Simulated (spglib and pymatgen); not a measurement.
## PtPb₂ in I4/mcm

Space group I4/mcm (No. 140); a = b = 7.022 Å, c = 5.812 Å, α = β = γ = 90.00°

```csv
atom,site,symmetry,x,y,z
Pt,4a,422,0.0000,0.0000,0.2500
Pb,8h,m.2m,0.1607,0.3393,0.0000
```

Problem. Describe the stacking of atomic layers parallel to (101) and the surface mesh of an ideal cut.

Solution. Surface mesh 5.753 Å × 5.753 Å, angle 104.8°, area 32.00 Å². The stacking repeats (up to a lateral shift) every 4.477 Å. Layers (atoms within 0.1 Å grouped), per mesh:

| layer | height (Å) | atoms | gap to next (Å) |
|---|---|---|---|
| 1 | 0.00 | Pb | 0.40 |
| 2 | 0.40 | Pt | 0.40 |
| 3 | 0.80 | Pb | 1.44 |
| 4 | 2.24 | Pb | 0.40 |
| 5 | 2.64 | Pt | 0.40 |
| 6 | 3.04 | Pb | 1.44 |

The structure is the DFT-relaxed one (GGA, GGA+U or r2SCAN) of Materials Project entry mp-21318. By spglib and pymatgen, symprec 0.01 Å.
